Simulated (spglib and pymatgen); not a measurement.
## CsSi2HO5 in Pnma

Space group Pnma (No. 62); a = 5.049 Å, b = 8.984 Å, c = 13.041 Å, α = 90.00°, β = 90.00°, γ = 90.00°

```tsv
atom	site	symmetry	x	y	z
Cs	4c	.m.	0.4329	0.2500	0.4418
Si	8d	1	0.0302	0.0712	0.6835
H	4b	-1	0.0000	0.0000	0.5000
O	8d	1	0.3965	0.0252	0.0836
O	8d	1	0.2262	0.0333	0.7779
O	4c	.m.	0.0469	0.2500	0.6541
```

### Question
Expand the sites to the full conventional cell.

### Answer
36 atoms, in fractional coordinates:

```json
[
 {"atom": "Cs", "x": "0.0671", "y": "0.7500", "z": "0.9418"},
 {"atom": "Cs", "x": "0.4329", "y": "0.2500", "z": "0.4418"},
 {"atom": "Cs", "x": "0.5671", "y": "0.7500", "z": "0.5582"},
 {"atom": "Cs", "x": "0.9329", "y": "0.2500", "z": "0.0582"},
 {"atom": "Si", "x": "0.0302", "y": "0.0712", "z": "0.6835"},
 {"atom": "Si", "x": "0.0302", "y": "0.4288", "z": "0.6835"},
 {"atom": "Si", "x": "0.4698", "y": "0.5712", "z": "0.1835"},
 {"atom": "Si", "x": "0.4698", "y": "0.9288", "z": "0.1835"},
 {"atom": "Si", "x": "0.5302", "y": "0.0712", "z": "0.8165"},
 {"atom": "Si", "x": "0.5302", "y": "0.4288", "z": "0.8165"},
 {"atom": "Si", "x": "0.9698", "y": "0.5712", "z": "0.3165"},
 {"atom": "Si", "x": "0.9698", "y": "0.9288", "z": "0.3165"},
 {"atom": "H", "x": "0.0000", "y": "0.0000", "z": "0.5000"},
 {"atom": "H", "x": "0.0000", "y": "0.5000", "z": "0.5000"},
 {"atom": "H", "x": "0.5000", "y": "0.0000", "z": "0.0000"},
 {"atom": "H", "x": "0.5000", "y": "0.5000", "z": "0.0000"},
 {"atom": "O", "x": "0.1035", "y": "0.5252", "z": "0.5836"},
 {"atom": "O", "x": "0.1035", "y": "0.9748", "z": "0.5836"},
 {"atom": "O", "x": "0.3965", "y": "0.0252", "z": "0.0836"},
 {"atom": "O", "x": "0.3965", "y": "0.4748", "z": "0.0836"},
 {"atom": "O", "x": "0.6035", "y": "0.5252", "z": "0.9164"},
 {"atom": "O", "x": "0.6035", "y": "0.9748", "z": "0.9164"},
 {"atom": "O", "x": "0.8965", "y": "0.0252", "z": "0.4164"},
 {"atom": "O", "x": "0.8965", "y": "0.4748", "z": "0.4164"},
 {"atom": "O", "x": "0.2262", "y": "0.0333", "z": "0.7779"},
 {"atom": "O", "x": "0.2262", "y": "0.4667", "z": "0.7779"},
 {"atom": "O", "x": "0.2738", "y": "0.5333", "z": "0.2779"},
 {"atom": "O", "x": "0.2738", "y": "0.9667", "z": "0.2779"},
 {"atom": "O", "x": "0.7262", "y": "0.0333", "z": "0.7221"},
 {"atom": "O", "x": "0.7262", "y": "0.4667", "z": "0.7221"},
 {"atom": "O", "x": "0.7738", "y": "0.5333", "z": "0.2221"},
 {"atom": "O", "x": "0.7738", "y": "0.9667", "z": "0.2221"},
 {"atom": "O", "x": "0.0469", "y": "0.2500", "z": "0.6541"},
 {"atom": "O", "x": "0.4531", "y": "0.7500", "z": "0.1541"},
 {"atom": "O", "x": "0.5469", "y": "0.2500", "z": "0.8459"},
 {"atom": "O", "x": "0.9531", "y": "0.7500", "z": "0.3459"}
]
```

Coordinates from mp-557780 of the Materials Project (computed, not measured). Analysis: spglib and pymatgen, 0.01 Å.
